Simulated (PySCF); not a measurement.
C₃H₈O, charge +1, doublet, geometry from GFN2-xTB (a state made from the parent by changing its charge; the spin is typed, not shown lowest); TPSS/STO-3G (PySCF).

PySCF was given this input:
```python
from pyscf import gto, scf, dft

mol = gto.M(
    atom='''
C    -1.116861    0.914490   -0.182673
C    -0.006005   -0.105539   -0.230221
C     1.421784    0.380144    0.025257
O    -0.230049   -1.293251    0.385200
H    -0.857331    1.808543   -0.743132
H    -1.302693    1.200901    0.858247
H    -2.061505    0.522876   -0.565910
H     0.102490   -0.343248   -1.335715
H     1.487976    0.654811    1.083730
H     2.153720   -0.414391   -0.123320
H     1.671464    1.234952   -0.595177
H    -1.147241   -1.453003    0.665500
''',
    basis='sto-3g',
    charge=1,
    spin=1,
    verbose=4,
)

mf = dft.UKS(mol)
mf.xc = 'tpss'
mf.diis = False
mf.damp = 0.3
mf.diis_start_cycle = 200
mf.max_cycle = 150
mf.kernel()
mf.analyze()
```

The log (banner, timings and long lists left out):

```
PySCF version 2.14.0

[INPUT] verbose = 4
[INPUT] num. atoms = 12
[INPUT] num. electrons = 33
[INPUT] charge = 1
[INPUT] spin (= nelec alpha-beta = 2S) = 1
[INPUT] symmetry False subgroup None
[INPUT] Mole.unit = angstrom
[INPUT] Symbol           X                Y                Z      unit          X                Y                Z       unit  Magmom
[...]
nuclear repulsion = 135.322874935736
number of shells = 20
number of NR pGTOs = 84
number of NR cGTOs = 28
basis = sto-3g
ecp = {}

******** <class 'pyscf.dft.uks.UKS'> ********
method = UKS
initial guess = minao
damping factor = 0.3
level_shift factor = 0
DIIS disabled
SCF conv_tol = 1e-09
SCF conv_tol_grad = None
SCF max_cycles = 150
direct_scf = True
direct_scf_tol = 1e-13
number electrons alpha = 17  beta = 16
XC library pyscf.dft.libxc version 7.1.2
    S. Lehtola, C. Steigemann, M. J. T. Oliveira, and M. A. L. Marques,  SoftwareX 7, 1–5 (2018)
XC functionals = tpss
    J. Tao, J. P. Perdew, V. N. Staroverov, and G. E. Scuseria,  Phys. Rev. Lett. 91, 146401 (2003)
    J. P. Perdew, J. Tao, V. N. Staroverov, and G. E. Scuseria,  J. Chem. Phys. 120, 6898 (2004)
    J. Tao, J. P. Perdew, V. N. Staroverov, and G. E. Scuseria,  Phys. Rev. Lett. 91, 146401 (2003)
    J. P. Perdew, J. Tao, V. N. Staroverov, and G. E. Scuseria,  J. Chem. Phys. 120, 6898 (2004)
radial grids:
    Treutler-Ahlrichs [JCP 102, 346 (1995); DOI:10.1063/1.469408] (M4) radial grids

becke partition: Becke, JCP 88, 2547 (1988); DOI:10.1063/1.454033
pruning grids: <function nwchem_prune>
grids dens level: 3
symmetrized grids: False
atomic radii adjust function: <function treutler_atomic_radii_adjust>
small_rho_cutoff = 0
Set gradient conv threshold to 3.16228e-05
tot grids = 134904
init E= -192.150704410542

cycle= 1 E= -191.60403198731  delta_E= 0.547  |g|= 0.253  |ddm|= 2.83
cycle= 2 E= -191.604445299721  delta_E= -0.000413  |g|= 0.259  |ddm|= 0.659
cycle= 3 E= -191.550016079533  delta_E= 0.0544  |g|= 0.35  |ddm|= 0.885
cycle= 4 E= -191.509086705087  delta_E= 0.0409  |g|= 0.448  |ddm|= 1.13
cycle= 5 E= -191.436884088072  delta_E= 0.0722  |g|= 0.497  |ddm|= 1.34
cycle= 6 E= -191.408265534811  delta_E= 0.0286  |g|= 0.597  |ddm|= 1.48
cycle= 7 E= -191.371751191513  delta_E= 0.0365  |g|= 0.564  |ddm|= 1.57
cycle= 8 E= -191.360664367713  delta_E= 0.0111  |g|= 0.659  |ddm|= 1.63
cycle= 9 E= -191.346671142813  delta_E= 0.014  |g|= 0.589  |ddm|= 1.66
cycle= 10 E= -191.343914816586  delta_E= 0.00276  |g|= 0.679  |ddm|= 1.68
cycle= 11 E= -191.338314862228  delta_E= 0.0056  |g|= 0.597  |ddm|= 1.69
cycle= 12 E= -191.338491950576  delta_E= -0.000177  |g|= 0.686  |ddm|=  1.7
cycle= 13 E= -191.335646298657  delta_E= 0.00285  |g|= 0.599  |ddm|=  1.7
cycle= 14 E= -191.336770315813  delta_E= -0.00112  |g|= 0.688  |ddm|=  1.7
cycle= 15 E= -191.334801158636  delta_E= 0.00197  |g|=  0.6  |ddm|= 1.71
cycle= 16 E= -191.336224630294  delta_E= -0.00142  |g|= 0.689  |ddm|= 1.71
cycle= 17 E= -191.33453305922  delta_E= 0.00169  |g|=  0.6  |ddm|= 1.71
cycle= 18 E= -191.336051099794  delta_E= -0.00152  |g|= 0.689  |ddm|= 1.71
cycle= 19 E= -191.334447635748  delta_E= 0.0016  |g|=  0.6  |ddm|= 1.71
cycle= 20 E= -191.335995655568  delta_E= -0.00155  |g|= 0.689  |ddm|= 1.71
cycle= 21 E= -191.334420274398  delta_E= 0.00158  |g|=  0.6  |ddm|= 1.71
cycle= 22 E= -191.335977846767  delta_E= -0.00156  |g|= 0.689  |ddm|= 1.71
cycle= 23 E= -191.334411460536  delta_E= 0.00157  |g|=  0.6  |ddm|= 1.71
cycle= 24 E= -191.335972093495  delta_E= -0.00156  |g|= 0.689  |ddm|= 1.71
cycle= 25 E= -191.334408603904  delta_E= 0.00156  |g|=  0.6  |ddm|= 1.71
cycle= 26 E= -191.335970223089  delta_E= -0.00156  |g|= 0.689  |ddm|= 1.71
cycle= 27 E= -191.33440767186  delta_E= 0.00156  |g|=  0.6  |ddm|= 1.71
cycle= 28 E= -191.335969610757  delta_E= -0.00156  |g|= 0.689  |ddm|= 1.71
cycle= 29 E= -191.334407365527  delta_E= 0.00156  |g|=  0.6  |ddm|= 1.71
cycle= 30 E= -191.335969408733  delta_E= -0.00156  |g|= 0.689  |ddm|= 1.71
cycle= 31 E= -191.334407264032  delta_E= 0.00156  |g|=  0.6  |ddm|= 1.71
cycle= 32 E= -191.335969341506  delta_E= -0.00156  |g|= 0.689  |ddm|= 1.71
cycle= 33 E= -191.334407230106  delta_E= 0.00156  |g|=  0.6  |ddm|= 1.71
cycle= 34 E= -191.335969318921  delta_E= -0.00156  |g|= 0.689  |ddm|= 1.71
cycle= 35 E= -191.334407218656  delta_E= 0.00156  |g|=  0.6  |ddm|= 1.71
cycle= 36 E= -191.335969311255  delta_E= -0.00156  |g|= 0.689  |ddm|= 1.71
cycle= 37 E= -191.334407214751  delta_E= 0.00156  |g|=  0.6  |ddm|= 1.71
cycle= 38 E= -191.335969308624  delta_E= -0.00156  |g|= 0.689  |ddm|= 1.71
cycle= 39 E= -191.334407213404  delta_E= 0.00156  |g|=  0.6  |ddm|= 1.71
cycle= 40 E= -191.33596930771  delta_E= -0.00156  |g|= 0.689  |ddm|= 1.71
cycle= 41 E= -191.334407212935  delta_E= 0.00156  |g|=  0.6  |ddm|= 1.71
cycle= 42 E= -191.335969307389  delta_E= -0.00156  |g|= 0.689  |ddm|= 1.71
cycle= 43 E= -191.334407212769  delta_E= 0.00156  |g|=  0.6  |ddm|= 1.71
cycle= 44 E= -191.335969307275  delta_E= -0.00156  |g|= 0.689  |ddm|= 1.71
cycle= 45 E= -191.33440721271  delta_E= 0.00156  |g|=  0.6  |ddm|= 1.71
cycle= 46 E= -191.335969307234  delta_E= -0.00156  |g|= 0.689  |ddm|= 1.71
cycle= 47 E= -191.334407212688  delta_E= 0.00156  |g|=  0.6  |ddm|= 1.71
cycle= 48 E= -191.335969307219  delta_E= -0.00156  |g|= 0.689  |ddm|= 1.71
cycle= 49 E= -191.334407212681  delta_E= 0.00156  |g|=  0.6  |ddm|= 1.71
cycle= 50 E= -191.335969307213  delta_E= -0.00156  |g|= 0.689  |ddm|= 1.71
cycle= 51 E= -191.334407212678  delta_E= 0.00156  |g|=  0.6  |ddm|= 1.71
cycle= 52 E= -191.335969307211  delta_E= -0.00156  |g|= 0.689  |ddm|= 1.71
cycle= 53 E= -191.334407212676  delta_E= 0.00156  |g|=  0.6  |ddm|= 1.71
cycle= 54 E= -191.33596930721  delta_E= -0.00156  |g|= 0.689  |ddm|= 1.71
cycle= 55 E= -191.334407212676  delta_E= 0.00156  |g|=  0.6  |ddm|= 1.71
cycle= 56 E= -191.33596930721  delta_E= -0.00156  |g|= 0.689  |ddm|= 1.71
cycle= 57 E= -191.334407212676  delta_E= 0.00156  |g|=  0.6  |ddm|= 1.71
[...]
cycle= 116 E= -191.33596930721  delta_E= -0.00156  |g|= 0.689  |ddm|= 1.71
cycle= 117 E= -191.334407212676  delta_E= 0.00156  |g|=  0.6  |ddm|= 1.71
cycle= 118 E= -191.33596930721  delta_E= -0.00156  |g|= 0.689  |ddm|= 1.71
cycle= 119 E= -191.334407212676  delta_E= 0.00156  |g|=  0.6  |ddm|= 1.71
cycle= 120 E= -191.335969307209  delta_E= -0.00156  |g|= 0.689  |ddm|= 1.71
cycle= 121 E= -191.334407212675  delta_E= 0.00156  |g|=  0.6  |ddm|= 1.71
cycle= 122 E= -191.33596930721  delta_E= -0.00156  |g|= 0.689  |ddm|= 1.71
cycle= 123 E= -191.334407212676  delta_E= 0.00156  |g|=  0.6  |ddm|= 1.71
cycle= 124 E= -191.335969307209  delta_E= -0.00156  |g|= 0.689  |ddm|= 1.71
cycle= 125 E= -191.334407212676  delta_E= 0.00156  |g|=  0.6  |ddm|= 1.71
cycle= 126 E= -191.33596930721  delta_E= -0.00156  |g|= 0.689  |ddm|= 1.71
cycle= 127 E= -191.334407212676  delta_E= 0.00156  |g|=  0.6  |ddm|= 1.71
cycle= 128 E= -191.33596930721  delta_E= -0.00156  |g|= 0.689  |ddm|= 1.71
cycle= 129 E= -191.334407212676  delta_E= 0.00156  |g|=  0.6  |ddm|= 1.71
cycle= 130 E= -191.33596930721  delta_E= -0.00156  |g|= 0.689  |ddm|= 1.71
cycle= 131 E= -191.334407212676  delta_E= 0.00156  |g|=  0.6  |ddm|= 1.71
cycle= 132 E= -191.335969307209  delta_E= -0.00156  |g|= 0.689  |ddm|= 1.71
cycle= 133 E= -191.334407212676  delta_E= 0.00156  |g|=  0.6  |ddm|= 1.71
cycle= 134 E= -191.335969307209  delta_E= -0.00156  |g|= 0.689  |ddm|= 1.71
cycle= 135 E= -191.334407212676  delta_E= 0.00156  |g|=  0.6  |ddm|= 1.71
cycle= 136 E= -191.335969307209  delta_E= -0.00156  |g|= 0.689  |ddm|= 1.71
cycle= 137 E= -191.334407212676  delta_E= 0.00156  |g|=  0.6  |ddm|= 1.71
cycle= 138 E= -191.335969307209  delta_E= -0.00156  |g|= 0.689  |ddm|= 1.71
cycle= 139 E= -191.334407212676  delta_E= 0.00156  |g|=  0.6  |ddm|= 1.71
cycle= 140 E= -191.33596930721  delta_E= -0.00156  |g|= 0.689  |ddm|= 1.71
cycle= 141 E= -191.334407212676  delta_E= 0.00156  |g|=  0.6  |ddm|= 1.71
cycle= 142 E= -191.33596930721  delta_E= -0.00156  |g|= 0.689  |ddm|= 1.71
cycle= 143 E= -191.334407212676  delta_E= 0.00156  |g|=  0.6  |ddm|= 1.71
cycle= 144 E= -191.335969307209  delta_E= -0.00156  |g|= 0.689  |ddm|= 1.71
cycle= 145 E= -191.334407212676  delta_E= 0.00156  |g|=  0.6  |ddm|= 1.71
cycle= 146 E= -191.335969307209  delta_E= -0.00156  |g|= 0.689  |ddm|= 1.71
cycle= 147 E= -191.334407212676  delta_E= 0.00156  |g|=  0.6  |ddm|= 1.71
cycle= 148 E= -191.335969307209  delta_E= -0.00156  |g|= 0.689  |ddm|= 1.71
cycle= 149 E= -191.334407212676  delta_E= 0.00156  |g|=  0.6  |ddm|= 1.71
cycle= 150 E= -191.335969307209  delta_E= -0.00156  |g|= 0.689  |ddm|= 1.71
SCF not converged.
SCF energy = -191.335969307209 after 150 cycles  <S^2> = 0.75212443  2S+1 = 2.0021233
**** SCF Summaries ****
Total Energy =                        -191.335969307209410
Nuclear Repulsion Energy =             135.322874935736451
One-electron Energy =                 -516.800929994780745
Two-electron Energy =                  190.142085751834912
Two-electron Coulomb Energy =          217.467177399793684
DFT Exchange-Correlation Energy =      -27.325091647958782
**** MO energy ****
                             alpha | beta                alpha | beta
[...]
To work with the spin densities directly, `use mulliken_meta_spin()` only printing them here.

 ** Mulliken spin pop alpha/beta on meta-lowdin orthogonal AOs **
 ** Mulliken Spin Density (per AO)  **
spin_pop of  0 C 1s       -0.00000
spin_pop of  0 C 2s       -0.00006
spin_pop of  0 C 2px      -0.00114
spin_pop of  0 C 2py       0.00324
spin_pop of  0 C 2pz      -0.00682
spin_pop of  1 C 1s       -0.00000
spin_pop of  1 C 2s       -0.00382
spin_pop of  1 C 2px      -0.00631
spin_pop of  1 C 2py      -0.00020
spin_pop of  1 C 2pz      -0.02411
spin_pop of  2 C 1s       -0.00000
spin_pop of  2 C 2s        0.00700
spin_pop of  2 C 2px       0.02086
spin_pop of  2 C 2py       0.00647
spin_pop of  2 C 2pz      -0.00613
spin_pop of  3 O 1s       -0.00000
spin_pop of  3 O 2s        0.00675
spin_pop of  3 O 2px       0.04102
spin_pop of  3 O 2py       0.13654
spin_pop of  3 O 2pz       0.70516
spin_pop of  4 H 1s       -0.00216
spin_pop of  5 H 1s        0.01016
spin_pop of  6 H 1s        0.00139
spin_pop of  7 H 1s        0.11567
spin_pop of  8 H 1s        0.01354
spin_pop of  9 H 1s       -0.00363
spin_pop of  10 H 1s       -0.00336
spin_pop of  11 H 1s       -0.01005
 ** Mulliken Spin Density (per atom)  **
spin density of  0 C =     -0.00478
spin density of  1 C =     -0.03445
spin density of  2 C =      0.02820
spin density of  3 O =      0.88947
spin density of  4 H =     -0.00216
spin density of  5 H =      0.01016
spin density of  6 H =      0.00139
spin density of  7 H =      0.11567
spin density of  8 H =      0.01354
spin density of  9 H =     -0.00363
spin density of  10 H =     -0.00336
spin density of  11 H =     -0.01005
 ** Mulliken pop alpha/beta on meta-lowdin orthogonal AOs **
 ** Mulliken pop       alpha | beta **
[...]
In total            17.00000 | 16.00000
 ** Mulliken atomic charges   ( Nelec_alpha | Nelec_beta ) **
charge of  0C =     -0.31203  (     3.15363      3.15841 )
charge of  1C =     -0.23069  (     3.09812      3.13257 )
charge of  2C =     -0.33642  (     3.18231      3.15411 )
charge of  3O =      1.02252  (     3.93347      3.04400 )
charge of  4H =      0.11164  (     0.44310      0.44526 )
charge of  5H =      0.09913  (     0.45552      0.44535 )
charge of  6H =      0.12007  (     0.44066      0.43927 )
charge of  7H =      0.06840  (     0.52363      0.40796 )
charge of  8H =      0.09838  (     0.45758      0.44404 )
charge of  9H =      0.14751  (     0.42443      0.42806 )
charge of  10H =      0.11978  (     0.43843      0.44179 )
charge of  11H =      0.09172  (     0.44912      0.45916 )

WARN: System has nonzero charge 1; the dipole moment is origin-dependent.
Location of origin: [0. 0. 0.]

Dipole moment(X, Y, Z, Debye): -1.90393, -6.06537,  2.00291
```

Convergence was not reached.
